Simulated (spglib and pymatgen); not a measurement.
# Mg(PO3)2 in C2/c

Space group C2/c (No. 15); a = 11.7340 Å, b = 8.2453 Å, c = 9.9451 Å, α = γ = 90.00°, β = 119.11°

```json
[
 {"atom": "Mg", "site": "4e", "symmetry": "2", "x": "0.0000", "y": "0.0538", "z": "0.7500"},
 {"atom": "Mg", "site": "4c", "symmetry": "-1", "x": "0.2500", "y": "0.2500", "z": "0.0000"},
 {"atom": "P", "site": "8f", "symmetry": "1", "x": "0.0085", "y": "0.2621", "z": "0.4760"},
 {"atom": "P", "site": "8f", "symmetry": "1", "x": "0.3024", "y": "0.0095", "z": "0.3032"},
 {"atom": "O", "site": "8f", "symmetry": "1", "x": "0.0289", "y": "0.1193", "z": "0.4032"},
 {"atom": "O", "site": "8f", "symmetry": "1", "x": "0.4510", "y": "0.2578", "z": "0.0814"},
 {"atom": "O", "site": "8f", "symmetry": "1", "x": "0.1434", "y": "0.6442", "z": "0.0651"},
 {"atom": "O", "site": "8f", "symmetry": "1", "x": "0.2659", "y": "0.0806", "z": "0.1526"},
 {"atom": "O", "site": "8f", "symmetry": "1", "x": "0.2988", "y": "0.4191", "z": "0.1757"},
 {"atom": "O", "site": "8f", "symmetry": "1", "x": "0.0772", "y": "0.3921", "z": "0.1533"}
]
```

Problem. Do the factor-group analysis of the Γ-point phonons.

Solution. Point group 2/m, 36 atoms in the primitive cell, 108 modes. Γ = 25Ag + 26Bg + 28Au + 29Bu. Acoustic: Au + 2Bu. IR active: 27Au + 27Bu. Raman active: 25Ag + 26Bg. Silent: none. (Labels as in phonopy's character tables, standard setting.)

Structure: Materials Project mp-18620, relaxed with DFT. By spglib and pymatgen, symprec 0.01 Å.
